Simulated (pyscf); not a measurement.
HO–SiH₂–O–SiH₂–OH → HO–SiH₂–O–SiH₂–OH (concerted two-bond exchange; singlet surface; H–O, H–Si broken, H–O, H–Si formed). Structures and frequencies: ωB97X-D3(BJ)/def2-SVP in PySCF. Energies in eV from the reactant's lowest minimum found.

| level | barrier | reaction energy |
|---|---|---|
| ωB97X-D3(BJ)/def2-TZVP | [?] | 0.00 |
| PBE/def2-TZVP | 4.98 | 0.00 |
| r²SCAN/def2-TZVP | [?] | 0.00 |
| B3LYP-D3(BJ)/def2-TZVP | 5.46 | 0.00 |
| M06-2X/def2-TZVP | 5.87 | 0.00 |
| ωB97M-D3(BJ)/def2-TZVP | 5.70 | 0.00 |

Problem. Complete the blanks.

Solution. 
- ωB97X-D3(BJ)/def2-TZVP, barrier: 5.89
- r²SCAN/def2-TZVP, barrier: 5.33

The functionals in the table span 0.92 eV in this barrier, from PBE to ωB97X-D3(BJ)/def2-TZVP. The same reactants have a lower exit, to cyclic H₄O₂Si₂ (SMILES O1[SiH2]O[SiH2]1) + H₂O (barrier +1.82 eV at ωB97M-D3(BJ)/def2-TZVP, against +5.70 eV here). Another saddle between the same species, by other bonds, lies lower (2.98 eV against 5.70 eV at ωB97M-D3(BJ)/def2-TZVP). One closed-shell reference is unstable to symmetry breaking; treat the single-reference values with care.
